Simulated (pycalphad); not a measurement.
Phase fractions of Al-33.17Mn (wt.%)

All values are pycalphad results on the COST 507 light-alloy database (1999) (1 atm), not direct measurements. The database dates from 1999; later assessments differ in places, in temperatures and in the compounds included. Amounts are mole fractions of atoms. Kinetics are ignored, which matters at the lower temperatures.

```tsv
T (K)	LIQUID	AL11MN4	AL4MN	AL6MN
1300	1.000	-	-	-
1250	0.850	0.150	-	-
1200	0.526	0.474	-	-
1150	0.035	-	0.965	-
1100	0.028	-	0.972	-
1050	0.025	-	0.975	-
1000	0.023	-	0.977	-
950	-	-	0.930	0.070
900	-	-	0.930	0.070
850	-	-	0.930	0.070
800	-	-	0.930	0.070
750	-	-	0.930	0.070
700	-	-	0.930	0.070
650	-	-	0.930	0.070
600	-	-	0.930	0.070
550	-	-	0.930	0.070
500	-	-	0.930	0.070
```

Database names, with the compositions (at.%) that they take in these runs: AL11MN4: Al 73 Mn 27; AL4MN: Al 80 Mn 20; AL6MN: Al 86 Mn 14.
